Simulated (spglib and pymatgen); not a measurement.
**Ho$_{2}$Ni$_{12}$P$_{7}$ in P-6**

Space group P-6 (No. 174); a = 8.9597 Å, b = 8.9597 Å, c = 3.6612 Å, α = 90.00°, β = 90.00°, γ = 120.00°

```csv
atom,site,symmetry,x,y,z
Ho,1a,-6..,0.0000,0.0000,0.0000
Ho,1f,-6..,0.6667,0.3333,0.5000
Ni,3k,m..,0.2837,0.0475,0.5000
Ni,3j,m..,0.1814,0.3923,0.0000
Ni,3k,m..,0.1190,0.5734,0.5000
Ni,3j,m..,0.3948,0.2947,0.0000
P,1c,-6..,0.3333,0.6667,0.0000
P,3k,m..,0.2237,0.2621,0.5000
P,3j,m..,0.4452,0.0743,0.0000
```

Question: Expand the sites to the full conventional cell.

Answer: 21 atoms, in fractional coordinates:

```json
[
 {"atom": "Ho", "x": "0.0000", "y": "0.0000", "z": "0.0000"},
 {"atom": "Ho", "x": "0.6667", "y": "0.3333", "z": "0.5000"},
 {"atom": "Ni", "x": "0.2837", "y": "0.0475", "z": "0.5000"},
 {"atom": "Ni", "x": "0.7638", "y": "0.7163", "z": "0.5000"},
 {"atom": "Ni", "x": "0.9525", "y": "0.2362", "z": "0.5000"},
 {"atom": "Ni", "x": "0.1814", "y": "0.3923", "z": "0.0000"},
 {"atom": "Ni", "x": "0.2109", "y": "0.8186", "z": "0.0000"},
 {"atom": "Ni", "x": "0.6077", "y": "0.7891", "z": "0.0000"},
 {"atom": "Ni", "x": "0.1190", "y": "0.5734", "z": "0.5000"},
 {"atom": "Ni", "x": "0.4266", "y": "0.5456", "z": "0.5000"},
 {"atom": "Ni", "x": "0.4544", "y": "0.8810", "z": "0.5000"},
 {"atom": "Ni", "x": "0.3948", "y": "0.2947", "z": "0.0000"},
 {"atom": "Ni", "x": "0.7053", "y": "0.1001", "z": "0.0000"},
 {"atom": "Ni", "x": "0.8999", "y": "0.6052", "z": "0.0000"},
 {"atom": "P", "x": "0.3333", "y": "0.6667", "z": "0.0000"},
 {"atom": "P", "x": "0.0384", "y": "0.7763", "z": "0.5000"},
 {"atom": "P", "x": "0.2237", "y": "0.2621", "z": "0.5000"},
 {"atom": "P", "x": "0.7379", "y": "0.9616", "z": "0.5000"},
 {"atom": "P", "x": "0.4452", "y": "0.0743", "z": "0.0000"},
 {"atom": "P", "x": "0.6291", "y": "0.5548", "z": "0.0000"},
 {"atom": "P", "x": "0.9257", "y": "0.3709", "z": "0.0000"}
]
```

Structure: Materials Project mp-28412, relaxed with DFT. Analysis: spglib and pymatgen, 0.01 Å.
